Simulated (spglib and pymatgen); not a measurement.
This cell was written in a non-standard basis with a shifted origin.

```xyz
18
Lattice="3.0154 7.4229 0.0000 -3.0154 7.4229 7.9157 3.0154 7.4229 7.9157" Properties=species:S:1:pos:R:3 pbc="T T T"
Al     1.6964     4.4285     2.7410
Al     4.7118    12.8223     6.6989
Al     1.6964    12.8223     6.6989
Al     1.6964    11.8514    10.6567
Al     0.1886     8.6254     8.6778
Al     3.2041     8.6254     4.7200
Ge     0.1886    13.3066    12.2322
Ge     3.2041    13.3066     9.0813
Ge     3.2041    11.3671     5.1234
Ge     1.6964     7.9324     6.6989
Ge     1.6964    16.7413    10.6567
Ge    -1.3191     7.9324     6.6989
Ge     4.7118    16.7413    10.6567
Ge     0.1886    11.3671     8.2743
Tb     0.1886    14.3593     9.3306
Tb     0.1886     6.9364     4.0672
Tb     3.2041    10.3144     8.0250
Tb     0.1886    10.3144     5.3728
```

Task: Reduce this cell to its standard setting and name the space group.

Result: Orthorhombic, point group mmm, Pearson symbol oS36; the primitive cell holds 18 atoms. Sites, in one of the equivalent choices of origin:

Space group Cmce (No. 64); a = 6.0309 Å, b = 14.8458 Å, c = 7.9157 Å, α = β = γ = 90.00°

| atom | site | symmetry | x | y | z |
|---|---|---|---|---|---|
| Tb | 8f | m.. | 0.0000 | 0.3862 | 0.0825 |
| Al | 4a | 2/m.. | 0.0000 | 0.0000 | 0.0000 |
| Al | 8e | .2. | 0.2500 | 0.2173 | 0.2500 |
| Ge | 8e | .2. | 0.2500 | 0.0467 | 0.2500 |
| Ge | 8f | m.. | 0.0000 | 0.3153 | 0.4490 |

Coordinates from mp-1105661 of the Materials Project (computed, not measured). By spglib and pymatgen, symprec 0.01 Å.
